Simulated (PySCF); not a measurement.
Gas-phase reaction: 4 SiH₂ + C₄H₁₀ (n-butane) → 2 Si₂H₆ + C₄H₆ (butadiene)

Energies from PySCF, thermal terms from the rigid-rotor harmonic-oscillator model, ideal gas at 1 bar. S°(298 K) at PBE0/def2-TZVP differs from the NASA 1993 table for C₄H₁₀ (n-butane) (-9 J/mol/K); whether the harmonic model or the table's entry is off was not settled. † marks an energy on the PBE0/def2-TZVP geometry and frequencies; other levels use their own. 6-31G* has spherical d functions here. All species are closed-shell singlets. The harmonic model lacks anharmonicity and excited electronic states, which grow with temperature; levels with a mode under 35 cm⁻¹ are left out. Internal rotation in C₄H₁₀ (n-butane), Si₂H₆, C₄H₆ (butadiene) is treated as a harmonic vibration of one conformer, which makes the entropy rough.

```tsv
level	ΔE electronic, kJ	ΔH°(298 K), kJ	ΔS°(298 K), J/K	ΔG°(1600 K), kJ
HF/6-31G*	-608	-607	-310	-145
PBE/def2-SVP	-709	-709	-303	-265
PBE/def2-TZVP†	-714	-714	-306	-265
r2SCAN/def2-TZVP†	-770	-770	-306	-321
ωB97M-V/def2-TZVP†	-658	-659	-306	-210
```
ΔH° is lowest at r2SCAN/def2-TZVP† and highest at HF/6-31G*. No reference value is set beside these.
